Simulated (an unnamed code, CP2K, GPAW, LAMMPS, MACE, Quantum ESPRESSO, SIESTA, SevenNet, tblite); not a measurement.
# CP2K on amorphous 29Ga2O3-71GeO2 (mol %) (86 atoms): settings against a plane-wave reference, part 2 of 2

Wanted: CP2K inputs and outputs for amorphous 29Ga2O3-71GeO2 (mol %) (86 atoms), checked against a plane-wave reference.

Program: CP2K 2026.2; the method stands at each step. Banners, paths, timers and routine set-up lines are dropped from the logs unmarked, and long logs keep their key lines alone; longer cuts are marked.

So far. Step 2 (PBE, DZVP-MOLOPT-SR, 600/50 Ry, diagonalisation): Forces lie 10 % from the reference's. Step 3 (PBE, SZV-MOLOPT-SR, 600/50 Ry, diagonalisation): Against the first run (10 %), the force difference from the reference is 58 %, with 414 basis functions against 1286: the smaller basis costs accuracy.

## (4) PBE, DZVP-MOLOPT-SR, 210/50 Ry, diagonalisation

Method: Kohn-Sham DFT, PBE, GTH-PBE pseudopotentials, Gaussian and plane waves, DZVP-MOLOPT-SR-GTH, diagonalisation.

The input, input.inp:

```
&GLOBAL
  PROJECT cell
  RUN_TYPE ENERGY_FORCE
  PRINT_LEVEL LOW
&END GLOBAL
&FORCE_EVAL
  METHOD QS
  STRESS_TENSOR ANALYTICAL
  &DFT
    BASIS_SET_FILE_NAME BASIS_MOLOPT
    POTENTIAL_FILE_NAME GTH_POTENTIALS
    &MGRID
      CUTOFF 210
      REL_CUTOFF 50
    &END MGRID
    &QS
      EPS_DEFAULT 1.0E-12
    &END QS
    &SCF
      SCF_GUESS ATOMIC
      EPS_SCF 1.0E-06
      MAX_SCF 200
      ADDED_MOS 14
      &DIAGONALIZATION
        ALGORITHM STANDARD
      &END DIAGONALIZATION
      &SMEAR ON
        METHOD FERMI_DIRAC
        ELECTRONIC_TEMPERATURE [K] 580
      &END SMEAR
      &MIXING
        METHOD BROYDEN_MIXING
        ALPHA 0.3
        NBROYDEN 8
      &END MIXING
      &PRINT
        &RESTART OFF
        &END RESTART
      &END PRINT
    &END SCF
    &XC
      &XC_FUNCTIONAL PBE
      &END XC_FUNCTIONAL
    &END XC
    &PRINT
      &MULLIKEN ON
      &END MULLIKEN
      &LOWDIN ON
      &END LOWDIN
      &MO ON
        EIGENVALUES T
        OCCUPATION_NUMBERS T
        MO_INDEX_RANGE 279 302
        &EACH
          QS_SCF 0
        &END EACH
        ADD_LAST NUMERIC
      &END MO
    &END PRINT
  &END DFT
  &SUBSYS
    &CELL
      A 10.94387 0.00000 0.00000
      B 0.00000 10.94387 0.00000
      C 0.00000 0.00000 10.94387
    &END CELL
    &TOPOLOGY
      COORD_FILE_NAME structure.xyz
      COORD_FILE_FORMAT XYZ
    &END TOPOLOGY
    &KIND Ga
      BASIS_SET DZVP-MOLOPT-SR-GTH-q13
      POTENTIAL GTH-PBE-q13
    &END KIND
    &KIND Ge
      BASIS_SET DZVP-MOLOPT-SR-GTH-q4
      POTENTIAL GTH-PBE-q4
    &END KIND
    &KIND O
      BASIS_SET DZVP-MOLOPT-SR-GTH-q6
      POTENTIAL GTH-PBE-q6
    &END KIND
  &END SUBSYS
  &PRINT
    &FORCES ON
    &END FORCES
    &STRESS_TENSOR ON
    &END STRESS_TENSOR
  &END PRINT
&END FORCE_EVAL
```

The input, structure.xyz:

```xyz
86

Ga 9.22262 5.88375 7.49020
Ga 0.41926 10.52844 5.54624
Ga 10.88302 6.22750 0.43294
Ga 4.35205 7.41108 10.06967
Ga 6.21382 6.94060 1.15972
Ga 8.74995 5.93464 2.35895
Ga 10.06639 8.76440 3.27145
Ga 6.78443 8.05338 7.73261
Ga 3.03561 7.87871 2.04650
Ga 2.89301 5.20206 0.56525
Ga 1.05980 8.86136 10.85610
Ga 7.21223 8.51159 4.21241
Ga 8.96325 8.75028 10.88313
Ga 0.52914 7.58640 6.43576
Ge 10.92778 0.96219 10.04910
Ge 5.73130 4.41279 9.92456
Ge 1.65154 5.20337 8.74164
Ge 8.97157 3.82663 10.38716
Ge 3.20929 6.86213 5.29103
Ge 3.33722 8.88817 7.87608
[... 62 atom lines left out ...]
O 0.72240 0.48635 0.61001
O 4.47517 5.98608 6.04430
O 8.31822 4.03938 3.52415
O 2.29427 9.58891 1.67901
```

Command:

```console
> OMP_NUM_THREADS=2 cp2k.psmp -i input.inp > output.txt
```

Numbers of over 12 decimals in the logs are rounded to 6 here.

What it wrote:

```text
CP2K| version string:                                       CP2K version 2026.2
 CP2K| Input file name                                                 input.inp
 GLOBAL| Basis set file name                                        BASIS_MOLOPT
 GLOBAL| Potential file name                                      GTH_POTENTIALS
 GLOBAL| Run type                                                   ENERGY_FORCE
 GLOBAL| Total number of message passing processes                             1
 GLOBAL| Number of threads for this process                                    2
[... lines left out ...]
                        Smear method:                                FERMI_DIRAC
[... lines left out ...]
 Number of electrons:                                                        580
[... lines left out ...]
  Step     Update method    Convergence         Total energy    Change
[... lines left out ...]
  *** SCF run converged in    16 steps ***
[... lines left out ...]
  Fermi energy:                                                 0.073288
  Total energy:                                             -1993.593148
  Total energy (extrapolated to T->0):                      -1993.593146
[... lines left out ...]
 MO| E(Fermi):            0.073288 a.u.          1.994278 eV
[... lines left out ...]
      85     O        3          6.499286                             -0.499286
      86     O        3          6.335870                             -0.335870
 # Total charge                            580.000000                 -0.000000
 ENERGY| Total FORCE_EVAL ( QS ) energy [hartree]          -1993.593130
 FORCES| Atomic forces [hartree/bohr]
 FORCES|   Atom     x               y               z               |f|
 FORCES|      1  5.19965512E-02  7.08326084E-02  1.34408324E-01   1.60581746E-01
 FORCES|      2  1.43310273E-01 -1.76207049E-01  1.70454872E-01   2.83974685E-01
 FORCES|      3 -8.11795644E-02  1.42510550E-01  9.99735636E-02   1.92078348E-01
[...]
FORCES|     85  7.45836196E-03  8.50380171E-04 -3.18510412E-02   3.27236785E-02
 FORCES|     86  5.68633009E-03 -2.21746151E-02 -2.11997282E-02   3.12005830E-02
 FORCES| Sum     1.80330875E-01  7.85673591E-01  2.57366835E-01
 FORCES| Total atomic force                                       8.46191411E-01
 STRESS| Analytical stress tensor [bar]
 STRESS|                        x                   y                   z
 STRESS|      x       -7.09221378113E+03  -5.68239760706E+03  -1.85097562438E+03
 STRESS|      y       -5.68239760706E+03   4.82444091123E+03  -8.71946445731E+03
 STRESS|      z       -1.85097562438E+03  -8.71946445731E+03  -1.92970172696E+04
 STRESS| 1/3 Trace                                            -7.18826337984E+03
```

Hardware: 2 threads of Arm Neoverse V2, shared host.

Numbers from this run, and their distance from the reference:

* r.m.s. force component: 2.31 eV/Å
* r.m.s. difference of force components: 2248 meV/Å
* longest difference of force vectors: 14000 meV/Å
* force difference over r.m.s. force: 291.4 %
* slope of forces against the reference's: 0.7389
* correlation of force components: 0.2481
* gap (highest filled to lowest empty level): 1.024 eV
* gap difference: -0.0678 eV
* pressure: -0.7188 GPa
* pressure difference: 2.193 GPa
* energy less the same-level run's: -66.37 meV/atom
* r.m.s. force difference from the same-level run: 2238 meV/Å

This is a coarse setting, run to see what it loses.

Against the first run (10 %), the force difference from the reference is 291 %: the grid matters here.

The difference per atom is largest on Ga (9.4 eV/Å on average, against 0.23 on O). The forces add up to 44 eV/Å instead of zero, usually a sign of too coarse a grid.

## (5) PBE, DZVP-MOLOPT-SR, 420/50 Ry, diagonalisation

Method: Kohn-Sham DFT, PBE, GTH-PBE pseudopotentials, Gaussian and plane waves, DZVP-MOLOPT-SR-GTH, diagonalisation.

input.inp: that of step 4 with these lines changed.

```diff
@@ -12,3 +12,3 @@
     &MGRID
-      CUTOFF 210
+      CUTOFF 420
       REL_CUTOFF 50
```

structure.xyz is that of step 4.

What it wrote:

```text
CP2K| version string:                                       CP2K version 2026.2
 CP2K| Input file name                                                 input.inp
 GLOBAL| Basis set file name                                        BASIS_MOLOPT
 GLOBAL| Potential file name                                      GTH_POTENTIALS
[... lines left out ...]
 Number of electrons:                                                        580
[... lines left out ...]
  Step     Update method    Convergence         Total energy    Change
[... lines left out ...]
  *** SCF run converged in    16 steps ***
[... lines left out ...]
  Fermi energy:                                                 0.073892
  Total energy:                                             -1993.415674
  Total energy (extrapolated to T->0):                      -1993.415672
[... lines left out ...]
 MO| E(Fermi):            0.073892 a.u.          2.010711 eV
[... lines left out ...]
 ENERGY| Total FORCE_EVAL ( QS ) energy [hartree]          -1993.415655
[... lines left out ...]
 FORCES|      1  9.30727113E-03 -1.84014419E-02 -2.30173688E-02   3.09036831E-02
 FORCES|      2 -4.44354773E-03  1.01040666E-02 -2.97192649E-03   1.14310816E-02
 FORCES|      3 -1.17870397E-02  1.11754297E-02 -2.38296347E-02   2.88387937E-02
[...]
FORCES|     85  1.03561707E-02  6.13909910E-03 -3.11399654E-02   3.33861686E-02
 FORCES|     86  4.76213185E-03 -2.44623156E-02 -2.29305809E-02   3.38658283E-02
 FORCES| Sum     1.81153555E-02 -2.13395384E-02 -1.85477047E-01
 FORCES| Total atomic force                                       1.87577389E-01
 STRESS| Analytical stress tensor [bar]
 STRESS|                        x                   y                   z
 STRESS|      x       -1.15614222486E+04  -5.92762433687E+03  -1.87857823792E+03
 STRESS|      y       -5.92762433687E+03   1.41222712076E+03  -8.72108365789E+03
 STRESS|      z       -1.87857823792E+03  -8.72108365789E+03  -2.26231613503E+04
 STRESS| 1/3 Trace                                            -1.09241188260E+04
```

Against the reference:

| Item | Value |
| --- | --- |
| r.m.s. force component | 0.8812 eV/Å |
| r.m.s. difference of force components | 362.5 meV/Å |
| longest difference of force vectors | 2069 meV/Å |
| force difference over r.m.s. force | 47 % |
| slope of forces against the reference's | 1.042 |
| correlation of force components | 0.913 |
| gap (highest filled to lowest empty level) | 1.026 eV |
| gap difference | -0.0658 eV |
| pressure | -1.092 GPa |
| pressure difference | 1.819 GPa |
| energy less the same-level run's | -10.22 meV/atom |
| r.m.s. force difference from the same-level run | 368.3 meV/Å |

This run lies far from the reference in forces at the same functional. Basis and potentials both differ; the latter hold 580 valence electrons against the reference's 750.

Against the first run (10 %), the force difference from the reference is 47 %: the grid matters here.

The difference per atom is largest on Ga (1.4 eV/Å on average, against 0.21 on O). The forces add up to 9.6 eV/Å instead of zero, usually a sign of too coarse a grid.

## (6) Side by side

Differences are against the plane-wave reference, forces as r.m.s. over components; share is that over the reference's r.m.s. force, slope the least-squares factor from reference forces to these. Total energies of different programs have different zeros and aren't compared.

```csv
run,"Δ force, r.m.s. (meV/Å)",share (%),slope,Δ pressure (GPa),Δ gap (eV),cores
reference,-,-,-,-,-,4
"CP2K PBE, DZVP-MOLOPT-SR, 600/50 Ry, diagonalisation",78.2,10.1,1.034,1.32,-0.0649,4
"CP2K PBE, SZV-MOLOPT-SR, 600/50 Ry, diagonalisation (coarse)",446,57.8,1.292,10.0,-0.507,2
"CP2K PBE, DZVP-MOLOPT-SR, 210/50 Ry, diagonalisation (coarse)",2248,291,0.739,2.19,-0.0678,2
"CP2K PBE, DZVP-MOLOPT-SR, 420/50 Ry, diagonalisation (coarse)",363,47.0,1.042,1.82,-0.0658,2
```

Rows marked coarse were listed beforehand as settings not expected to be converged; some can still land near the reference.

Symmetry, cutoffs, thresholds, outputs and thread counts weren't matched or tuned between programs.

Within one program, basis, potentials and functional, energies share a zero. Each run against its twin at the usual cutoff or grid and solver:

| run | twin | Δ energy (meV/atom) | Δ force, r.m.s. (meV/Å) |
| --- | --- | --- | --- |
| CP2K PBE, DZVP-MOLOPT-SR, 210/50 Ry, diagonalisation | DZVP-MOLOPT-SR, 600/50 Ry, diagonalisation | -66.4 | 2238 |
| CP2K PBE, DZVP-MOLOPT-SR, 420/50 Ry, diagonalisation | DZVP-MOLOPT-SR, 600/50 Ry, diagonalisation | -10.2 | 368 |

Further runs of this program without a result: CP2K GFN1-xTB, diagonalisation (not converged); CP2K PBE, DZVP-MOLOPT-SR, 600/50 Ry, SIGN filter 1e-07, SCF 1e-07 (cut off at its time limit); CP2K PBE, DZVP-MOLOPT-SR, 600/50 Ry, SIGN filter 1e-04, SCF 1e-05 (cut off at its time limit).

## (7) What came out

```json
{
 "nearest in forces": "CP2K PBE, DZVP-MOLOPT-SR, 600/50 Ry, diagonalisation, 10 %"
}
```

**Reading.** The PBE run in local orbitals, coarse settings apart, differs by 10 % (CP2K PBE, DZVP-MOLOPT-SR, 600/50 Ry, diagonalisation); basis, grid and potentials can all enter. Runs with settings chosen to be coarse differ by 47 % (CP2K PBE, DZVP-MOLOPT-SR, 420/50 Ry, diagonalisation) to 291 % (CP2K PBE, DZVP-MOLOPT-SR, 210/50 Ry, diagonalisation), their programs' other errors included. Of the electronic-structure runs, CP2K PBE, DZVP-MOLOPT-SR, 600/50 Ry, diagonalisation comes nearest, at 10 %. At the same functional, gaps differ from the reference's 1.09 eV by between -0.51 and -0.06 eV. In pressure, CP2K PBE, SZV-MOLOPT-SR, 600/50 Ry, diagonalisation misses by +10.0 GPa, at the same functional. The potentials hold different valence shells: 750 electrons in the reference, 580 in CP2K with SZV-MOLOPT-SR; this bears on differences. The reference's pressure holds the uncorrected Pulay stress of its 60 Ry basis, so small pressure differences, and their order, may be the reference's own error. The quench rate of 100 K/ps is many orders above laboratory rates, so the cell is likely richer in defects and strain than a real sample. The network of bonds at the start is that of the classical potential that made the cell, and needn't be the one that DFT or experiment would give. The reference's pressure of -2.9 GPa belongs to a cell and atoms that aren't relaxed at this level. The electronic-structure runs sample only Γ, in a cell whose shortest periodic width is 11 Å.

[Also dropped from logs without a mark: logging warnings of Python, and SIESTA's first energy breakdown and zero terms.]

[Logs are printed without paths, hosts, clocks, repeated set-up lines and the standing remarks that a program may print on its own settings, such as how far it seeks lower states.]

[Hosts, paths, dates, database ids (printed as entryN), source tags and the programs' standing remarks are cut or masked in the printed files.]

[This study's Quantum ESPRESSO runs used version 7.5.]
